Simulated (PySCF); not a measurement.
Gas-phase reaction: 2 HOBr = Br2 + O2 + H2

Computed with PySCF (xtb for GFN2) and rigid-rotor harmonic-oscillator thermochemistry at 1 bar. † marks an energy on the PBE0/def2-TZVP geometry and frequencies; other levels use their own. CCSD(T) freezes the core. Open shells (unrestricted): O2 (multiplicity 3); the rest are closed-shell singlets. GFN2 has no spin-polarisation term. Br: all electrons, no relativistic terms. CCSD(T) isn't extrapolated to the basis-set limit; its ΔH°(298 K) is 93.3 kJ in def2-SVP and 150.9 kJ in def2-TZVPP. The harmonic model lacks anharmonicity and excited electronic states, which grow with temperature; levels with a mode under 35 cm⁻¹ are left out.

```json
[
 {"level": "CCSD(T)/def2-SVP†", "ΔE electronic, kJ": "116", "ΔH°(298 K), kJ": "93", "ΔS°(298 K), J/K": "86", "ΔG°(1000 K), kJ": "1"},
 {"level": "GFN2-xTB", "ΔE electronic, kJ": "425", "ΔH°(298 K), kJ": "403", "ΔS°(298 K), J/K": "88", "ΔG°(1000 K), kJ": "310"},
 {"level": "HF/def2-TZVP†", "ΔE electronic, kJ": "71", "ΔH°(298 K), kJ": "48", "ΔS°(298 K), J/K": "86", "ΔG°(1000 K), kJ": "-44"},
 {"level": "M06-2X/def2-TZVP†", "ΔE electronic, kJ": "157", "ΔH°(298 K), kJ": "134", "ΔS°(298 K), J/K": "86", "ΔG°(1000 K), kJ": "42"},
 {"level": "LDA/def2-TZVP†", "ΔE electronic, kJ": "200", "ΔH°(298 K), kJ": "177", "ΔS°(298 K), J/K": "86", "ΔG°(1000 K), kJ": "84"},
 {"level": "ωB97X-V/def2-TZVP†", "ΔE electronic, kJ": "146", "ΔH°(298 K), kJ": "123", "ΔS°(298 K), J/K": "86", "ΔG°(1000 K), kJ": "31"}
]
```
ΔH° is lowest at HF/def2-TZVP† and highest at GFN2-xTB. No reference value is set beside these.
